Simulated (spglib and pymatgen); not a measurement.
Sc3Si3Ir: a form to analyse

Space group Pnma (No. 62); a = 11.6547 Å, b = 4.0497 Å, c = 10.1972 Å, α = β = γ = 90.00°

```json
[
 {"atom": "Sc", "site": "4c", "symmetry": ".m.", "x": "0.0198", "y": "0.2500", "z": "0.8771"},
 {"atom": "Sc", "site": "4c", "symmetry": ".m.", "x": "0.1021", "y": "0.2500", "z": "0.5801"},
 {"atom": "Sc", "site": "4c", "symmetry": ".m.", "x": "0.2005", "y": "0.7500", "z": "0.3412"},
 {"atom": "Si", "site": "4c", "symmetry": ".m.", "x": "0.3216", "y": "0.2500", "z": "0.4862"},
 {"atom": "Si", "site": "4c", "symmetry": ".m.", "x": "0.3422", "y": "0.2500", "z": "0.2508"},
 {"atom": "Si", "site": "4c", "symmetry": ".m.", "x": "0.0454", "y": "0.2500", "z": "0.3073"},
 {"atom": "Ir", "site": "4c", "symmetry": ".m.", "x": "0.1765", "y": "0.2500", "z": "0.1106"}
]
```

Problem. List the strongest reflections for neutron radiation (λ = 1.5401 Å).

Solution. Simulated powder pattern, neutron, λ = 1.5401 Å (kinematic, ideal powder, no thermal factors, coherent scattering alone; the 30 strongest lines at most, above 1 %, up to 2θ = 90°):

```tsv
2θ (°)	d (Å)	I/Imax (%)	hkl
31.91	2.802	13	(401)
33.10	2.703	14	(311)
34.41	2.604	15	(013)
35.16	2.549	14	(004)
35.28	2.541	32	(113)
36.02	2.490	13	(104)
36.54	2.457	100	(312)
37.80	2.377	20	(213)
38.00	2.365	21	(410)
39.62	2.272	13	(501)
40.74	2.212	20	(403)
44.70	2.025	46	(020)
44.74	2.023	16	(214)
47.16	1.925	9.6	(205)
55.97	1.641	9.9	(421)
58.11	1.586	12	(024)
58.70	1.571	11	(124)
60.23	1.535	11	(505)
60.76	1.523	17	(711)
61.17	1.513	14	(216)
61.25	1.512	13	(521)
62.07	1.494	19	(423)
63.99	1.453	9.7	(316)
67.00	1.395	11	(225)
70.49	1.334	17	(217)
77.00	1.237	31	(332)
77.60	1.229	24	(715)
78.03	1.223	15	(525)
79.26	1.207	9.7	(814)
87.53	1.113	13	(10 1 1)
```

The structure is the DFT-relaxed one (GGA, GGA+U or r2SCAN) of Materials Project entry mp-1194432. (spglib and pymatgen; tolerance 0.01 Å.)
